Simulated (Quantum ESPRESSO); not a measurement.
Quantum ESPRESSO 7.5 runs on several systems. Levels: (1) DFT, PBE, plane waves, SSSP 1.1.2 efficiency PBE; (2) DFT, PBE, plane waves, PseudoDojo 0.5 standard norm-conserving PBE (local tails restored to the Coulomb form). Common settings: task = scf, tprnfor = true, tstress = false, diagonalization = david (default), mixing_mode = plain (default), mixing_beta = 0.7 (default), mixing_ndim = 8 (default).

One run each, counts alone. The counts of a restarted run leave out the earlier run.

```
no.                                                                                                                                                            system                              kind  level  k_points  ecutwfc  ecutrho  occupations  k-points computed  bands  electrons   layout  SCF iterations
---  ----------------------------------------------------------------------------------------------------------------------------------------------------------------  --------------------------------  -----  --------  -------  -------  -----------  -----------------  -----  ---------  -------  --------------
1    rock-salt NiO (type II order), antiferromagnetic (Ni4O4), 8 atoms, spin-polarised from an antiferromagnetic start (nspin = 2, starting_magnetization ±0.2 on Ni)    compound, bulk, spin-polarised    (1)     3×5×5    45 Ry   360 Ry     smearing                 24     58         96  8 ranks              21
2                                                                                                                     hBN sheet, 2x2, atoms displaced (B4N4), 8 atoms           compound, slab or sheet    (2)     3×3×1    84 Ry   336 Ry        fixed                  5     16         32  8 ranks              13
3                                                                                                                            bcc Mo, atoms displaced (Mo10), 10 atoms                  metal, long cell    (1)     4×4×1    45 Ry   360 Ry     smearing                 10     84        140  8 ranks              31
4                                                            fcc Al with 1 Cu on Al sites, atoms displaced (Al7Cu), unrelaxed at the host's lattice constant, 8 atoms                       metal, bulk    (1)     4×4×4    45 Ry   360 Ry     smearing                 36     24         40  8 ranks              11
5                                                                                                                                    zinc-blende InP (In4P4), 8 atoms                    compound, bulk    (2)     4×4×4    70 Ry   280 Ry     smearing                 21     43         72  8 ranks              10
6                                                                                                  Al(111) slab of 3 layers, 1x1, atoms displaced, unrelaxed, 3 atoms              metal, slab or sheet    (1)   14×14×1    45 Ry   360 Ry     smearing                100      9          9  8 ranks              11
7                                                                                                                  graphene sheet, 2x2, atoms displaced (C8), 8 atoms  group-14 elements, slab or sheet    (2)     4×4×1    82 Ry   328 Ry     smearing                 10     20         32  8 ranks              10
```

Changes, each made alone in every run:
A. startingpot: atomic (default) → file; start: no earlier run (default) → density of a run with one atom 0.03 Å away

Task: Predict, system by system, whether each change lowers, keeps or raises the SCF iterations (bar: a quarter, and three at the least).

Result: 
- A helps for 1, 2, 5, 6 and costs for no system; within the bar: 3, 4, 7.

```json
[
 {"no.": "1", "before": "21", "A (ratio)": "15 (0.71)"},
 {"no.": "2", "before": "13", "A (ratio)": "9 (0.69)"},
 {"no.": "3", "before": "31", "A (ratio)": "26 (0.84)"},
 {"no.": "4", "before": "11", "A (ratio)": "9 (0.82)"},
 {"no.": "5", "before": "10", "A (ratio)": "7 (0.70)"},
 {"no.": "6", "before": "11", "A (ratio)": "7 (0.64)"},
 {"no.": "7", "before": "10", "A (ratio)": "10 (1.0)"}
]
```

Pairs with a ratio agree in their result (bars such as 1.0 meV/atom in energy, 0.020 μB/atom in absolute magnetization).
